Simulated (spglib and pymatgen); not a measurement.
**Nd$_{2}$Al$_{3}$Ge: one structure**

Nd2Al3Ge: orthorhombic, a = 4.2871 Å, b = 4.3200 Å, c = 7.5008 Å, α = 90.00°, β = 90.00°, γ = 90.00°.

Q: Give the spacings of the planes (032) and (1 -1 2) and the angle between them.

A: d(032) = 1.344 Å, d(1 -1 2) = 2.363 Å, angle between normals 106.5°; both lie in the zone [8 2 -3].

Q: Give the spacings of the planes (3 -2 2) and (010) and the angle between them.

A: d(3 -2 2) = 1.136 Å, d(010) = 4.320 Å, angle between normals 121.7°; both lie in the zone [-2 0 3].

Q: Compute d for (223) and (-1 3 -1) and their interplanar angle.

A: d(223) = 1.300 Å, d(-1 3 -1) = 1.343 Å, angle between normals 73.8°; both lie in the zone [-11 -1 8].

The structure is the DFT-relaxed one (GGA, GGA+U or r2SCAN) of Materials Project entry mp-1220330. Analysis: spglib and pymatgen, 0.01 Å.
